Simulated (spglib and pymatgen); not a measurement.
**CaMnSiHO$_{5}$: a form to analyse**

```cif
data_H4Ca4Mn4O20Si4
_chemical_formula_sum 'Ca4 Mn4 Si4 H4 O20'
_space_group_name_H-M_alt 'P212121'
_space_group_IT_number 19
_space_group_name_Hall 'P 2ac 2ab'
_cell_length_a 5.94923
_cell_length_b 7.32093
_cell_length_c 8.77906
_cell_angle_alpha 90.000
_cell_angle_beta 90.000
_cell_angle_gamma 90.000
loop_
_atom_site_label
_atom_site_type_symbol
_atom_site_symmetry_multiplicity
_atom_site_Wyckoff_symbol
_atom_site_fract_x
_atom_site_fract_y
_atom_site_fract_z
_atom_site_occupancy
Ca1 Ca 4 a 0.51980 0.12180 0.32250 1
Mn1 Mn 4 a 0.24620 0.24280 0.00350 1
Si1 Si 4 a 0.01150 0.86610 0.18120 1
H1 H 4 a 0.02640 0.56980 0.02290 1
O1 O 4 a 0.26180 0.12610 0.79030 1
O2 O 4 a 0.50260 0.10530 0.05920 1
O3 O 4 a 0.00910 0.54120 0.43590 1
O4 O 4 a 0.07830 0.69960 0.05840 1
O5 O 4 a 0.22610 0.33820 0.22500 1
```

**Question.** Which lines does a powder of this crystal give with Cu Kα1 radiation (λ = 1.54056 Å)?

**Answer.** Simulated powder pattern, Cu Kα1, λ = 1.54056 Å (kinematic, ideal powder, no thermal factors, no anomalous dispersion; the 30 strongest lines at most, above 1 %, up to 2θ = 90°):

```tsv
2θ (°)	d (Å)	I/Imax (%)	hkl
15.75	5.623	79	(011)
21.73	4.086	18	(111)
24.30	3.660	35	(020)
28.61	3.118	69	(120)
31.80	2.811	19	(022)
32.94	2.717	71	(013)
34.07	2.629	100	(211)
35.28	2.542	37	(122)
36.32	2.472	35	(113)
36.46	2.462	9.9	(202)
38.25	2.351	10	(031)
38.98	2.308	30	(220)
39.39	2.286	16	(023)
40.37	2.233	28	(221)
41.09	2.195	10	(004)
44.30	2.043	26	(222)
48.31	1.882	11	(024)
49.37	1.845	18	(231)
51.05	1.788	17	(133)
51.72	1.766	17	(204)
54.26	1.689	28	(042)
57.93	1.591	13	(224)
58.13	1.586	44	(233)
59.23	1.559	16	(240)
62.38	1.487	17	(400)
62.69	1.481	32	(215)
65.43	1.425	9.2	(035)
72.37	1.305	15	(413)
79.99	1.198	14	(253)
87.27	1.116	10	(442)
```

The structure is the DFT-relaxed one (GGA, GGA+U or r2SCAN) of Materials Project entry mp-24017. Analysis: spglib and pymatgen, 0.01 Å.
